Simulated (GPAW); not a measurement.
Whose spectrum is this?

Method: GPAW, LDA, RPA, without spin-orbit coupling, line width 0.15 eV (Lorentzian); metals get a typed carrier damping. The response is along the first axis of the cell.

| E (eV) | Im ε |
| --- | --- |
| 0.00 | 0.00 |
| 0.25 | 0.00 |
| 0.50 | 0.00 |
| 0.75 | 0.01 |
| 1.00 | 0.01 |
| 1.25 | 0.01 |
| 1.50 | 0.01 |
| 1.75 | 0.01 |
| 2.00 | 0.01 |
| 2.25 | 0.02 |
| 2.50 | 0.02 |
| 2.75 | 0.02 |
| 3.00 | 0.02 |
| 3.25 | 0.03 |
| 3.50 | 0.03 |
| 3.75 | 0.03 |
| 4.00 | 0.03 |
| 4.25 | 0.04 |
| 4.50 | 0.04 |
| 4.75 | 0.05 |
| 5.00 | 0.05 |
| 5.25 | 0.06 |
| 5.50 | 0.06 |
| 5.75 | 0.07 |
| 6.00 | 0.08 |
| 6.25 | 0.09 |
| 6.50 | 0.10 |
| 6.75 | 0.11 |
| 7.00 | 0.12 |
| 7.25 | 0.14 |
| 7.50 | 0.17 |
| 7.75 | 0.20 |
| 8.00 | 0.26 |
| 8.25 | 0.36 |
| 8.50 | 0.57 |
| 8.75 | 0.85 |
| 9.00 | 1.23 |
| 9.25 | 1.78 |
| 9.50 | 2.48 |
| 9.75 | 4.07 |
| 10.00 | 5.95 |
| 10.25 | 7.88 |
| 10.50 | 11.43 |
| 10.75 | 12.07 |
| 11.00 | 12.23 |
| 11.25 | 12.35 |
| 11.50 | 12.36 |
| 11.75 | 10.95 |
| 12.00 | 9.86 |
| 12.25 | 10.19 |
| 12.50 | 9.28 |
| 12.75 | 7.68 |

Task: To which candidate does it belong?
A. GaN (F-43m)
B. TaN (Fm-3m)
C. BN (P6_3mc)
D. AlN (F-43m)

Result: C. BN (P6_3mc): ε∞ = 4.51 along the first axis, strongest peak along the first axis at 11.49 eV. The others: AlN (F-43m), ε∞ = 4.48 along the first axis, strongest peak along the first axis at 7.28 eV; GaN (F-43m), ε∞ = 5.89 along the first axis, strongest peak along the first axis at 7.10 eV; TaN (Fm-3m), a metal, with a Drude term, main peak of the conductivity above 1 eV at 10.16 eV.

Measured cost of this study's runs, whether or not they are used above (GPAW, LDA), on shared hosts:

| run | formula | atoms | k-mesh | cutoff | local-field cutoff | hardware | runs | wall time |
| --- | --- | --- | --- | --- | --- | --- | --- | --- |
| SCF | BN | 4 | 12×12×5 | 500 eV | – | 1 thread of Arm Neoverse V1 | 5 | 13 to 14 s each |
| states at fixed density | BN | 4 | 15×15×7 | 500 eV | – | 1 thread of Arm Neoverse V1 | 5 | 38 to 49 s each |
| dielectric function | BN | 4 | 15×15×7 | 500 eV | 50 eV | 1 thread of Arm Neoverse V1 | 1 | 8.1 s |
| SCF | AlN | 2 | 9×9×9 | 500 eV | – | 1 thread of Arm Neoverse V1 | 7 | 3.4 to 5.5 s each |
| states at fixed density | AlN | 2 | 14×14×14 | 500 eV | – | 1 thread of Arm Neoverse V1 | 7 | 15 to 26 s each |
| dielectric function | AlN | 2 | 14×14×14 | 500 eV | 50 eV | 1 thread of Arm Neoverse V1 | 1 | 3.5 s |
| SCF | GaN | 2 | 9×9×9 | 500 eV | – | 1 thread of Arm Neoverse V2 | 6 | 4.1 to 7.8 s each |
| states at fixed density | GaN | 2 | 13×13×13 | 500 eV | – | 1 thread of Arm Neoverse V2 | 6 | 16 to 40 s each |
| dielectric function | GaN | 2 | 13×13×13 | 500 eV | 50 eV | 1 thread of Arm Neoverse V2 | 1 | 3.2 s |
| SCF | TaN | 2 | 9×9×9 | 450 eV | – | 1 thread of Arm Neoverse V2 | 1 | 4.8 s |
| states at fixed density | TaN | 2 | 24×24×24 | 450 eV | – | 1 thread of Arm Neoverse V2 | 1 | 60 s |
| dielectric function | TaN | 2 | 24×24×24 | 450 eV | 80 eV | 1 thread of Arm Neoverse V2 | 1 | 19 s |

Each time is that of one step. Some steps read the files of earlier runs, which need not all be listed here.
